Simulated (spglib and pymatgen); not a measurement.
# InCu6ClO8 in Fm-3m

```cif
data_Cl4Cu24In4O32
_chemical_formula_sum 'In4 Cu24 Cl4 O32'
_space_group_name_H-M_alt 'Fm-3m'
_space_group_IT_number 225
_space_group_name_Hall '-F 4 2 3'
_cell_length_a 9.22474
_cell_length_b 9.22474
_cell_length_c 9.22474
_cell_angle_alpha 90.000
_cell_angle_beta 90.000
_cell_angle_gamma 90.000
loop_
_atom_site_label
_atom_site_type_symbol
_atom_site_symmetry_multiplicity
_atom_site_Wyckoff_symbol
_atom_site_fract_x
_atom_site_fract_y
_atom_site_fract_z
_atom_site_occupancy
In1 In 4 a 0.00000 0.00000 0.00000 1
Cu1 Cu 24 d 0.00000 0.25000 0.25000 1
Cl1 Cl 4 b 0.50000 0.50000 0.50000 1
O1 O 32 f 0.14253 0.14253 0.14253 1
```

Decompose the zone-centre vibrations into irreducible representations and say which are IR or Raman active.

Point group m-3m, 16 atoms in the primitive cell, 48 modes. Γ = A1g + Eg + T1g + 2T2g + 2A2u + 2Eu + 7T1u + 3T2u. Acoustic: T1u. IR active: 6T1u. Raman active: A1g + Eg + 2T2g. Silent: T1g + 2A2u + 2Eu + 3T2u. (Labels as in phonopy's character tables, standard setting.)

Which tensor components does the point group allow?


```
Item                                                                                    Value
------------------------  -------------------------------------------------------------------
Point group                                                                              m-3m
Centre of inversion                                                                       yes
Chiral (Sohncke) group                                                                     no
Spontaneous polarisation                                                            forbidden
Dielectric tensor                                       1 independent; non-zero ε11, ε22, ε33
Piezoelectric tensor                                                                 all zero
Elastic tensor            3 independent; non-zero C11, C12, C13, C22, C23, C33, C44, C55, C66
```

(Cartesian frame: a along x, b in the xy plane; Voigt indices.)

The structure is the DFT-relaxed one (GGA, GGA+U or r2SCAN) of Materials Project entry mp-616501. By spglib and pymatgen, symprec 0.01 Å.
